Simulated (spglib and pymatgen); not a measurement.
Space group P2₁/c (No. 14); a = 7.1798 Å, b = 13.2160 Å, c = 13.3254 Å, α = γ = 90.00°, β = 90.39°

| atom | site | symmetry | x | y | z |
|---|---|---|---|---|---|
| K | 4e | 1 | 0.2856 | 0.2029 | 0.0377 |
| Eu | 4e | 1 | 0.2191 | 0.5381 | 0.2385 |
| Eu | 4e | 1 | 0.7240 | 0.3374 | 0.2503 |
| Cl | 4e | 1 | 0.0577 | 0.9725 | 0.1308 |
| Cl | 4e | 1 | 0.7374 | 0.1841 | 0.1033 |
| Cl | 4e | 1 | 0.5125 | 0.1760 | 0.3295 |
| Cl | 4e | 1 | 0.0297 | 0.9257 | 0.3826 |
| Cl | 4e | 1 | 0.4579 | 0.4400 | 0.3730 |
| Cl | 4e | 1 | 0.0029 | 0.7031 | 0.1756 |
| Cl | 4e | 1 | 0.4526 | 0.4116 | 0.1178 |

Question: Generate every atomic position in the conventional cell.

Answer: 40 atoms, in fractional coordinates:

| atom | x | y | z |
|---|---|---|---|
| K | 0.2856 | 0.2029 | 0.0377 |
| K | 0.2856 | 0.2971 | 0.5377 |
| K | 0.7144 | 0.7029 | 0.4623 |
| K | 0.7144 | 0.7971 | 0.9623 |
| Eu | 0.2191 | 0.5381 | 0.2385 |
| Eu | 0.2191 | 0.9619 | 0.7385 |
| Eu | 0.7809 | 0.0381 | 0.2615 |
| Eu | 0.7809 | 0.4619 | 0.7615 |
| Eu | 0.2760 | 0.6626 | 0.7497 |
| Eu | 0.2760 | 0.8374 | 0.2497 |
| Eu | 0.7240 | 0.1626 | 0.7503 |
| Eu | 0.7240 | 0.3374 | 0.2503 |
| Cl | 0.0577 | 0.5275 | 0.6308 |
| Cl | 0.0577 | 0.9725 | 0.1308 |
| Cl | 0.9423 | 0.0275 | 0.8692 |
| Cl | 0.9423 | 0.4725 | 0.3692 |
| Cl | 0.2626 | 0.6841 | 0.3967 |
| Cl | 0.2626 | 0.8159 | 0.8967 |
| Cl | 0.7374 | 0.1841 | 0.1033 |
| Cl | 0.7374 | 0.3159 | 0.6033 |
| Cl | 0.4875 | 0.6760 | 0.1705 |
| Cl | 0.4875 | 0.8240 | 0.6705 |
| Cl | 0.5125 | 0.1760 | 0.3295 |
| Cl | 0.5125 | 0.3240 | 0.8295 |
| Cl | 0.0297 | 0.5743 | 0.8826 |
| Cl | 0.0297 | 0.9257 | 0.3826 |
| Cl | 0.9703 | 0.0743 | 0.6174 |
| Cl | 0.9703 | 0.4257 | 0.1174 |
| Cl | 0.4579 | 0.0600 | 0.8730 |
| Cl | 0.4579 | 0.4400 | 0.3730 |
| Cl | 0.5421 | 0.5600 | 0.6270 |
| Cl | 0.5421 | 0.9400 | 0.1270 |
| Cl | 0.0029 | 0.7031 | 0.1756 |
| Cl | 0.0029 | 0.7969 | 0.6756 |
| Cl | 0.9971 | 0.2031 | 0.3244 |
| Cl | 0.9971 | 0.2969 | 0.8244 |
| Cl | 0.4526 | 0.0884 | 0.6178 |
| Cl | 0.4526 | 0.4116 | 0.1178 |
| Cl | 0.5474 | 0.5884 | 0.8822 |
| Cl | 0.5474 | 0.9116 | 0.3822 |

Structure: Materials Project mp-1211760, relaxed with DFT. (spglib and pymatgen; tolerance 0.01 Å.)
